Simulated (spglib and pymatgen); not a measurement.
Space group P4/nmm, origin choice 1 (No. 129); a = 3.5856 Å, b = 3.5856 Å, c = 6.1122 Å, α = 90.00°, β = 90.00°, γ = 90.00°

```
atom  site  symmetry       x       y       z
----  ----  --------  ------  ------  ------
Ni      2a      -4m2  0.0000  0.0000  0.0000
As      2c       4mm  0.5000  0.0000  0.2509
Rh      2c       4mm  0.0000  0.5000  0.3617
```

Q: Generate every atomic position in the conventional cell.

A: 6 atoms, in fractional coordinates:

```json
[
 {"atom": "Ni", "x": "0.0000", "y": "0.0000", "z": "0.0000"},
 {"atom": "Ni", "x": "0.5000", "y": "0.5000", "z": "0.0000"},
 {"atom": "As", "x": "0.0000", "y": "0.5000", "z": "0.7491"},
 {"atom": "As", "x": "0.5000", "y": "0.0000", "z": "0.2509"},
 {"atom": "Rh", "x": "0.0000", "y": "0.5000", "z": "0.3617"},
 {"atom": "Rh", "x": "0.5000", "y": "0.0000", "z": "0.6383"}
]
```

Coordinates from mp-19768 of the Materials Project (computed, not measured). (spglib and pymatgen; tolerance 0.01 Å.)
